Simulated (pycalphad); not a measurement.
An equivalent pycalphad script:

```python
from pycalphad import Database, equilibrium, calculate, variables as v
import numpy as np
db = Database('COST507.tdb')
comps = ['AL', 'W', 'VA']
phases = ['AL12W', 'AL2W', 'AL4W', 'AL5W', 'AL77W23', 'AL7W3', 'BCC_A2', 'FCC_A1', 'LIQUID']
eq = equilibrium(db, comps, phases, {v.X('W'): 0.037, v.T: np.arange(1850, 499, -50), v.P: 101325, v.N: 1}, output=['HM', 'SM'])
```

Computed with pycalphad from the COST 507 light-alloy database (1999), at 1 atm. The database dates from 1999; later assessments differ in places, in temperatures and in the compounds included. Amounts are mole fractions of atoms. Diffusion is slow at the low end, where real alloys seldom reach equilibrium.

Results at three of the temperatures:

```
T = 1350.00 K, P = 101325 Pa, N = 1 mol of atoms
G = -71215 J/mol, H = 38922 J/mol, S = 81.58 J/(mol K)  (SER reference)
chemical potentials (J/mol): Al -70329, W -94265
phase             fraction      x(Al)       x(W)
LIQUID              0.8698     0.9874     0.0126
AL4W                0.1302     0.8000     0.2000
```

```
T = 1100.00 K, P = 101325 Pa, N = 1 mol of atoms
G = -51737 J/mol, H = 29653 J/mol, S = 73.99 J/(mol K)  (SER reference)
chemical potentials (J/mol): Al -50204, W -91643
phase             fraction      x(Al)       x(W)
LIQUID              0.7849     0.9985     0.0015
AL5W                0.2151     0.8333     0.1667
```

```
T = 1000.00 K, P = 101325 Pa, N = 1 mol of atoms
G = -44492 J/mol, H = 26394 J/mol, S = 70.89 J/(mol K)  (SER reference)
chemical potentials (J/mol): Al -42678, W -91692
phase             fraction      x(Al)       x(W)
LIQUID              0.7801     0.9996   0.000441
AL5W                0.2199     0.8333     0.1667
```

Changes of the phase set, refined by bisection:

```json
[
 {"T (°C)": "1217.1", "phases above": "LIQUID", "phases below": "AL4W + LIQUID"},
 {"T (°C)": "877 ± 1", "phases above": "AL4W + LIQUID", "phases below": "AL5W + LIQUID"},
 {"T (°C)": "696.4", "phases above": "AL5W + LIQUID", "phases below": "AL12W + LIQUID"},
 {"T (°C)": "660.4", "phases above": "AL12W + LIQUID", "phases below": "AL12W + FCC_A1"}
]
```

Database names, with the compositions (at.%) that they take in these runs: AL4W: Al 80 W 20; AL5W: Al 83 W 17; AL12W: Al 92 W 8. FCC_A1 is fcc.
